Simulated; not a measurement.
Unnamed-code run on CuI (Imm2, 2 atoms in the cell): self-consistent single point.

Method of the run: PBEsol, default PAW files made with PBE (plane waves; the unnamed code).

The change in words: 1 x 1 x 1 supercell, one Cu atom moved by 0.02 angstrom along z. Reference geometry:
```xyz
2
Lattice="0.0000 3.0401 3.0401 3.0401 0.0000 3.0401 3.0401 3.0401 0.0000" Properties=species:S:1:pos:R:3 pbc="T T T"
Cu     0.0000     0.0000     0.0000
I      1.5201     1.5201     1.5201
```

Reference input (self-consistent single point, DFT, PBEsol, plane waves, default PAW files made with PBE): basis.ecutwfc = 420 eV; kpoints.mp_grid.grid = 7 7 7; hamiltonian.xc = pbesol; hamiltonian.pseudopotentials = {kind: paw} (the program's default PAW files); scf.occupations.method = fermi_dirac; scf.occupations.width = 0.05 eV. This run's input differs from it in these lines:

```diff
@@ -6,3 +6,3 @@
   atoms:
-    - { symbol: Cu, position: [0.000000, 0.000000, 0.000000] }
+    - { symbol: Cu, position: [0.003289, 0.003289, -0.003289] }
     - { symbol: I, position: [0.250000, 0.250000, 0.250000] }
```

The program printed (abridged):

```
SCF iter   1: F=—  HF=-14021.256554 eV  |F-HF|=—  |Δ(HF+E_count)|=         —  Δρ=7.74e-3  dr2=1.97e-2  ethr=1.77e-3  ⟨swp⟩=6.1  Hψ=6908  notcnv=0
all-band conjugate gradients solve this SCF's bands
preconditioner: auto → none
SCF iter   2: F=—  HF=-14021.260056 eV  |F-HF|=—  |Δ(HF+E_count)|=   3.50e-3  Δρ=9.80e-3  dr2=3.52e-2  ethr=5.48e-5  ⟨swp⟩=2.3  Hψ=3361  notcnv=0
SCF iter   3: F=—  HF=-14021.251376 eV  |F-HF|=—  |Δ(HF+E_count)|=   8.68e-3  Δρ=1.77e-3  dr2=9.80e-4  ethr=5.48e-5  ⟨swp⟩=2.2  Hψ=2698  notcnv=0
SCF iter   4: F=—  HF=-14021.251310 eV  |F-HF|=—  |Δ(HF+E_count)|=   6.59e-5  Δρ=3.92e-4  dr2=4.47e-5  ethr=2.72e-6  ⟨swp⟩=2.0  Hψ=2176  notcnv=0
SCF iter   5: F=—  HF=-14021.251334 eV  |F-HF|=—  |Δ(HF+E_count)|=   2.38e-5  Δρ=3.07e-5  dr2=3.19e-7  ethr=1.24e-7  ⟨swp⟩=2.0  Hψ=1904  notcnv=0
SCF iter   6: F=-14021.251334 eV  HF=-14021.251334 eV  |F-HF|=2.09e-8  |Δ(HF+E_count)|=   1.30e-7  Δρ=7.65e-6  dr2=3.55e-8  ethr=2.78e-10  ⟨swp⟩=7.2  Hψ=6958  notcnv=0
SCF 1 converged in 6 iterations: F = -14021.251334 eV  dr2 = 3.55e-8
Free energy (F): -14021.251334 eV
Internal energy: -14021.251333 eV  (E = F + TS)
E sigma→0 (E₀):  -14021.251334 eV
Entropy (-TS):   -0.000001 eV (-0.000 meV/atom)
Fermi energy:    8.408462 eV
--- Forces (eV/Å), atoms counted from 1 ---
  atom   1  Cu     0.00000000     0.00000000    -0.04245678
  atom   2  I     -0.00000000    -0.00000000     0.04244741
--- Stress (GPa, compression-positive) ---
       -2.875101       0.134120      -0.000000
        0.134120      -2.875101       0.000000
       -0.000000       0.000000      -2.878631
  P = ⅓ Tr σ = -2.8763 GPa (-28.763 kbar)
  The stress holds the Pulay correction. Without it, at fixed plane waves, as pw.x and ABINIT print it: P = -2.9218 GPa
```

The run converged in 6 iterations. Against the reference run the free energy is nearly the same (within 1 meV/atom), the pressure stays at -2.88 GPa, the largest force goes from 0.000 to 0.042 eV/Å and the gap on the mesh hardly changes (0.986 to 0.979 eV).

The starting cell has typed, rounded lattice constants, without a prior relaxation at this level. Its lattice was rescaled by up to half a per cent. For this run, on top of that: 1 x 1 x 1 supercell, one Cu atom moved by 0.02 angstrom along z. Spin-orbit coupling is off. The unnamed code's pressure includes its estimate of the finite-basis (Pulay) stress.

Keys are those of the unnamed code.
